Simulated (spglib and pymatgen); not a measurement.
```cif
data_C16Cu8K16O48
_chemical_formula_sum 'K16 Cu8 C16 O48'
_space_group_name_H-M_alt 'Fdd2'
_space_group_IT_number 43
_space_group_name_Hall 'F 2 -2d'
_cell_length_a 11.34525
_cell_length_b 17.76569
_cell_length_c 6.07222
_cell_angle_alpha 90.000
_cell_angle_beta 90.000
_cell_angle_gamma 90.000
loop_
_atom_site_label
_atom_site_type_symbol
_atom_site_symmetry_multiplicity
_atom_site_Wyckoff_symbol
_atom_site_fract_x
_atom_site_fract_y
_atom_site_fract_z
_atom_site_occupancy
K1 K 16 b 0.16997 0.04930 0.55396 1
Cu1 Cu 8 a 0.25000 0.25000 0.24972 1
C1 C 16 b 0.16843 0.12335 0.04483 1
O1 O 16 b 0.16839 0.15459 0.23986 1
O2 O 16 b 0.15011 0.05041 0.03920 1
O3 O 16 b 0.06153 0.41101 0.12272 1
```

### Question
List the strongest reflections for Cu Kα1 radiation (λ = 1.54056 Å).

### Answer
Simulated powder pattern, Cu Kα1, λ = 1.54056 Å (kinematic, ideal powder, no thermal factors, no anomalous dispersion; the 30 strongest lines at most, above 1 %, up to 2θ = 90°):

| 2θ (°) | d (Å) | I/Imax (%) | hkl |
|---|---|---|---|
| 17.29 | 5.126 | 82 | (111) |
| 18.54 | 4.781 | 20 | (220) |
| 22.37 | 3.971 | 22 | (131) |
| 25.45 | 3.497 | 20 | (240) |
| 28.23 | 3.159 | 24 | (311) |
| 30.16 | 2.960 | 24 | (151) |
| 31.10 | 2.873 | 100 | (022) |
| 31.68 | 2.822 | 63 | (331) |
| 33.13 | 2.702 | 49 | (420) |
| 34.98 | 2.563 | 9.5 | (222) |
| 37.60 | 2.390 | 9.8 | (440) |
| 37.74 | 2.382 | 15 | (351) |
| 39.25 | 2.293 | 22 | (171) |
| 39.26 | 2.293 | 11 | (242) |
| 43.74 | 2.068 | 14 | (280) |
| 45.65 | 1.986 | 16 | (262) |
| 45.78 | 1.980 | 14 | (113) |
| 48.42 | 1.878 | 23 | (442) |
| 49.15 | 1.852 | 7.4 | (191) |
| 49.23 | 1.849 | 15 | (620) |
| 49.96 | 1.824 | 11 | (551) |
| 51.42 | 1.776 | 10 | (313) |
| 52.28 | 1.749 | 8.0 | (480) |
| 53.58 | 1.709 | 12 | (282) |
| 53.96 | 1.698 | 12 | (462) |
| 54.05 | 1.695 | 14 | (2 10 0) |
| 56.42 | 1.630 | 7.2 | (571) |
| 57.36 | 1.605 | 11 | (602) |
| 61.37 | 1.510 | 9.0 | (642) |
| 72.96 | 1.296 | 7.6 | (2 12 2) |

Structure: Materials Project mp-542332, relaxed with DFT. By spglib and pymatgen, symprec 0.01 Å.
